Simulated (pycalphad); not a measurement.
Source of the numbers: pycalphad with the COST 507 light-alloy database (1999); pressure 1 atm. These are 1990s assessments: newer ones move some temperatures and phases. Amounts are mole fractions of atoms.

Task: Give the equilibrium state of Al-1.1Ta (at.%) at 1027 °C.

Result: 
```
T = 1300.00 K, P = 101325 Pa, N = 1 mol of atoms
G = -67202 J/mol, H = 38913 J/mol, S = 81.63 J/(mol K)  (SER reference)
chemical potentials (J/mol): Al -66104, Ta -165933
phase             fraction      x(Al)      x(Ta)
LIQUID              0.9696     0.9965     0.0035
AL3M_D022           0.0304     0.7500     0.2500
```

Task: Give the equilibrium state of Al-1.1Ta (at.%) at 377 °C.

Result: fcc, fraction 0.956, with 0.01 Ta at.%; AL3M_D022, fraction 0.044, with 25.0 Ta at.%.

Database names, with the compositions (at.%) that they take in these runs: AL3M_D022: Al 75 Ta 25.
